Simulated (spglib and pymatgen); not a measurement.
# Nd(GePd)₂ in I4/mmm

Space group I4/mmm (No. 139); a = b = 4.3232 Å, c = 10.1187 Å, α = β = γ = 90.00°

```
atom  site  symmetry       x       y       z
----  ----  --------  ------  ------  ------
Nd      2a     4/mmm  0.0000  0.0000  0.0000
Ge      4e       4mm  0.0000  0.0000  0.3777
Pd      4d      -4m2  0.0000  0.5000  0.2500
```

Problem. List all atoms of the conventional cell.

Solution. 10 atoms, in fractional coordinates:

```
atom       x       y       z
----  ------  ------  ------
Nd    0.0000  0.0000  0.0000
Nd    0.5000  0.5000  0.5000
Ge    0.0000  0.0000  0.3777
Ge    0.0000  0.0000  0.6223
Ge    0.5000  0.5000  0.1223
Ge    0.5000  0.5000  0.8777
Pd    0.0000  0.5000  0.2500
Pd    0.0000  0.5000  0.7500
Pd    0.5000  0.0000  0.2500
Pd    0.5000  0.0000  0.7500
```

Coordinates from mp-4725 of the Materials Project (computed, not measured). By spglib and pymatgen, symprec 0.01 Å.
